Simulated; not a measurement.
Input (HF/6-31G*):

Input for the program:
```yaml
crystal:
  periodic: [false, false, false]
  atoms:
    - {symbol: N, position_ang: [-0.00000000, -0.00000000, -1.84027993]}
    - {symbol: C, position_ang: [-0.00000000, -0.00000000, -0.68801003]}
    - {symbol: C, position_ang: [0.00000000, 0.00000000, 0.68801003]}
    - {symbol: N, position_ang: [0.00000000, 0.00000000, 1.84027993]}
basis:
  gaussian:
    orbitals: 6-31G*
hamiltonian:
  xc: {name: HF}
relax: {f_tol: 0.003, max_steps: 120}
```

### Question
What final total energy does it give?

### Answer
-184.59122 Eh.
